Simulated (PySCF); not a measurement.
Gas-phase reaction: Te(CH3)2 + 2 CH4 ⇌ H2Te + 2 C2H6

Energies from PySCF (xtb for GFN2), thermal terms from the rigid-rotor harmonic-oscillator model, ideal gas at 1 bar. † marks an energy on the PBE0/def2-TZVP geometry and frequencies; other levels use their own. CCSD(T) freezes the core. All species are closed-shell singlets. Te: scalar-relativistic def2 core potential, no spin-orbit coupling. CCSD(T) isn't extrapolated to the basis-set limit.

| level | ΔH°(298 K), kJ |
|---|---|
| CCSD(T)/def2-SVP† | ? |
| CCSD(T)/def2-TZVPP† | 21 |
| GFN2-xTB | -53 |
| HF/def2-TZVP† | ? |
| PBE/def2-SVP | -2 |
| PBE0/def2-QZVP† | ? |
| r2SCAN/def2-TZVP† | ? |
| ωB97M-V/def2-TZVP† | 18 |

Q: What belongs in the gaps?

A: 
- CCSD(T)/def2-SVP†, ΔH°(298 K), kJ: -16
- HF/def2-TZVP†, ΔH°(298 K), kJ: 2
- PBE0/def2-QZVP†, ΔH°(298 K), kJ: 16
- r2SCAN/def2-TZVP†, ΔH°(298 K), kJ: 22
